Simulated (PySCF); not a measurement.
Gas-phase reaction: SiCl₄ + SiF₂ + 2 F → 2 SiCl₂F₂

Computed with PySCF (xtb for GFN2) and rigid-rotor harmonic-oscillator thermochemistry at 1 bar. † marks an energy on the PBE0/def2-TZVP geometry and frequencies; other levels use their own. Open shells (unrestricted): F (multiplicity 2, electronic degeneracy 6); the rest are closed-shell singlets. GFN2 has no spin-polarisation term. Spin-orbit splitting is ignored; it lowers the true energy and changes the entropy of F. B3LYP is the form with VWN-RPA correlation. The harmonic model lacks anharmonicity and excited electronic states, which grow with temperature; levels with a mode under 35 cm⁻¹ are left out.

```csv
level,"ΔE electronic, kJ","ΔH°(298 K), kJ","ΔS°(298 K), J/K","ΔG°(1800 K), kJ"
B3LYP/def2-TZVP†,-1103,-1090,-264,-612
BLYP/def2-TZVP†,-1097,-1085,-264,-607
GFN2-xTB,-1004,-993,-254,-535
HF/def2-TZVP†,-904,-892,-264,-414
M06-2X/def2-TZVP†,-1143,-1131,-264,-653
PBE/def2-SVP,-1111,-1100,-262,-627
PBE/def2-TZVP†,-1129,-1117,-264,-639
r2SCAN/def2-TZVP†,-1151,-1138,-264,-660
ωB97M-V/def2-TZVP†,-1120,-1107,-264,-630
```
ΔH° is lowest at r2SCAN/def2-TZVP† and highest at HF/def2-TZVP†. No reference value is set beside these.
